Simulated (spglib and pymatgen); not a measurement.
## LiAl structure problem

An unreduced description of a crystal follows.

```
CELL_PARAMETERS angstrom
     -6.70200     3.86940     8.60410
     -4.46800     0.00000     0.00000
      0.00000     0.00000     8.60410
ATOMIC_POSITIONS crystal
  Al 0.75824 0.25243 0.83607
  Al 0.09157 0.25243 0.00274
  Al 0.42490 0.25243 0.66941
  Al 0.42490 0.25243 0.16941
  Li 0.09157 0.25243 0.66912
  Li 0.09157 0.25243 0.33636
  Li 0.75824 0.25243 0.16969
  Li 0.75824 0.25243 0.50245
```

Determine the space group and list the independent atoms.

Hexagonal, point group 6/mmm, Pearson symbol hP8; the primitive cell holds 8 atoms. Sites, in one of the equivalent choices of origin:

Space group P6₃/mmc (No. 194); a = b = 4.468 Å, c = 8.604 Å, α = β = 90.00°, γ = 120.00°

```csv
atom,site,symmetry,x,y,z
Li,4f,3m.,0.6667,0.3333,0.0836
Al,2b,-6m2,0.0000,0.0000,0.2500
Al,2c,-6m2,0.3333,0.6667,0.2500
```

Structure: Materials Project mp-1079240, relaxed with DFT. By spglib and pymatgen, symprec 0.01 Å.
